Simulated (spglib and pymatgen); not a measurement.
# MgCu2O3: a form to analyse

Space group Pmmn, origin choice 1 (No. 59); a = 4.0619 Å, b = 9.4543 Å, c = 3.2339 Å, α = 90.00°, β = 90.00°, γ = 90.00°

```csv
atom,site,symmetry,x,y,z
Mg,2a,mm2,0.0000,0.0000,0.3819
Cu,4e,m..,0.0000,0.3362,0.1625
O,4e,m..,0.5000,0.3469,0.1096
O,2b,mm2,0.5000,0.0000,0.4923
```

**Question.** Treat the ions as point charges Mg +2, Cu +2, O -2: what are the Madelung potentials and the lattice sum per formula unit?

**Answer.** Ewald energy -142.46 eV per MgCu2O3 (-13746 kJ/mol). Potentials: Mg (2a) -24.28 V, Cu (4e) -23.62 V, O (4e) 23.62 V, O (2b) 23.69 V (zero of potential: the cell average). This is the point-charge term alone, without repulsion, polarisation or covalency.

Structure: Materials Project mp-27226, relaxed with DFT. By spglib and pymatgen, symprec 0.01 Å.
